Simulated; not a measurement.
```
CELL_PARAMETERS angstrom
      3.80600     0.00000     0.00000
     -1.90300     3.29609     0.00000
      0.00000     0.00000     3.48646
ATOMIC_POSITIONS crystal
  Mg 0.00000 0.00000 0.00000
  Se 0.66667 0.33333 0.50000
```

**Question.** Give the reciprocal lattice vectors (with 2π) and the volume of the Brillouin zone.

**Answer.** rows in 1/Å:
```
1.6509  0.9531  0.0000
0.0000  1.9063  0.0000
0.0000  0.0000  1.8022
```

Zone volume 5.671 Å⁻³.

**Question.** Reduce the Γ-centred 18×18×14 Monkhorst–Pack mesh by symmetry and time reversal: how many points are left?

**Answer.** 296 of 4536.

**Question.** Give a standard band path and its points in this reciprocal basis.

**Answer.** One answer among several that fit: the path of Hinuma et al. (seekpath, lattice type hP2): Γ–M, M–K, K–Γ, Γ–A, A–L, L–H, H–A, L–M, H–K.

| point | k1 | k2 | k3 |
|---|---|---|---|
| Γ | 0.0000 | 0.0000 | 0.0000 |
| M | 0.5000 | 0.0000 | 0.0000 |
| K | 0.3333 | 0.3333 | 0.0000 |
| A | 0.0000 | 0.0000 | 0.5000 |
| L | 0.5000 | 0.0000 | 0.5000 |
| H | 0.3333 | 0.3333 | 0.5000 |

Relaxed structure: PBE, not spin-polarised, no dispersion term. This is a model phase: the elements were set into a structure type, and it need not exist. Analysis: spglib and pymatgen, 0.01 Å.
